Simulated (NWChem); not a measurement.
# CH₆F₂Si₂; SMILES FC(F)[SiH2][SiH3]

```xyz
11

F     -0.5710     1.5653    -1.1135
C      0.2351     1.4631     0.0000
F     -0.5710     1.5653     1.1135
Si     1.0859    -0.2656     0.0000
Si    -0.5975    -1.9163     0.0000
H      0.9026     2.3344     0.0000
H      1.9533    -0.3432     1.2079
H      1.9533    -0.3432    -1.2079
H     -0.4697    -2.7766    -1.2078
H     -0.4697    -2.7766     1.2078
H     -1.9450    -1.2909     0.0000
```
Atoms are numbered in this order, from 1.

This is a stationary point of B3LYP/6-31G* (spherical d) (NWChem), point group Cs. 

Q: Is it a minimum? If not, what does it relax to?

A: No. It has an imaginary frequency of 100i cm⁻¹. Following that mode (on a finer grid) lowers the energy by 0.9 kcal/mol and ends, with real frequencies alone, at point group Cs:
```xyz
11

F     -0.3315     1.3913    -1.4186
C      0.2565     1.4273    -0.1721
F     -0.7427     1.6402     0.7538
Si     1.0736    -0.2830     0.1786
Si    -0.6014    -1.9234     0.0490
H      0.9164     2.3037    -0.1475
H      1.6982    -0.2241     1.5291
H      2.1457    -0.4945    -0.8331
H     -1.2129    -1.9281    -1.3059
H     -0.0150    -3.2663     0.3142
H     -1.6610    -1.6571     1.0570
```
